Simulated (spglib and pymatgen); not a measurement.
```
Ba(MgSn)2
1.0
    4.92196     0.00000     0.00000
    0.00000     4.92196     0.00000
    0.00000     0.00000    24.33244
Ba Mg Sn
4 8 8
Direct
  0.00000   0.50000   0.37900
  0.50000   0.00000   0.62100
  0.00000   0.50000   0.87150
  0.50000   0.00000   0.12850
  0.00000   0.00000   0.74830
  0.50000   0.50000   0.74830
  0.50000   0.50000   0.25170
  0.00000   0.00000   0.25170
  0.50000   0.50000   0.00000
  0.00000   0.00000   0.00000
  0.50000   0.00000   0.43440
  0.00000   0.50000   0.56560
  0.50000   0.00000   0.31780
  0.00000   0.50000   0.68220
  0.00000   0.00000   0.50000
  0.50000   0.50000   0.50000
  0.50000   0.00000   0.81510
  0.00000   0.50000   0.18490
  0.50000   0.00000   0.93420
  0.00000   0.50000   0.06580
```

Problem. Give the reciprocal lattice vectors (with 2π) and the volume of the Brillouin zone.

Solution. rows in 1/Å:
```
1.2766  0.0000  0.0000
0.0000  1.2766  0.0000
0.0000  0.0000  0.2582
```

Zone volume 0.4208 Å⁻³.

Problem. How many irreducible k-points remain of a Γ-centred 9×9×2 mesh, with time reversal?

Solution. 30 of 162.

Structure: Materials Project mp-29622, relaxed with DFT. Worked out with spglib and pymatgen to 0.01 Å.
